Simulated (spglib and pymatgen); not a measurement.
Space group Fm-3m (No. 225); a = 8.845 Å, b = 8.845 Å, c = 8.845 Å, α = 90.00°, β = 90.00°, γ = 90.00°

```
atom  site  symmetry       x       y       z
----  ----  --------  ------  ------  ------
Rb      8c      -43m  0.2500  0.2500  0.2500
Rb      4b      m-3m  0.5000  0.5000  0.5000
Al      4a      m-3m  0.0000  0.0000  0.0000
F      24e      4m.m  0.0000  0.0000  0.2048
```

### Question
Do the factor-group analysis of the Γ-point phonons.

### Answer
Point group m-3m, 10 atoms in the primitive cell, 30 modes. Γ = A1g + Eg + T1g + 2T2g + 5T1u + T2u. Acoustic: T1u. IR active: 4T1u. Raman active: A1g + Eg + 2T2g. Silent: T1g + T2u. (Labels as in phonopy's character tables, standard setting.)

### Question
Can this crystal be polar, piezoelectric or chiral, and how many independent tensor components has it?

### Answer
| Item | Value |
|---|---|
| Point group | m-3m |
| Centre of inversion | yes |
| Chiral (Sohncke) group | no |
| Spontaneous polarisation | forbidden |
| Dielectric tensor | 1 independent; non-zero ε11, ε22, ε33 |
| Piezoelectric tensor | all zero |
| Elastic tensor | 3 independent; non-zero C11, C12, C13, C22, C23, C33, C44, C55, C66 |

(Cartesian frame: a along x, b in the xy plane; Voigt indices.)

Coordinates from mp-1113633 of the Materials Project (computed, not measured). Worked out with spglib and pymatgen to 0.01 Å.
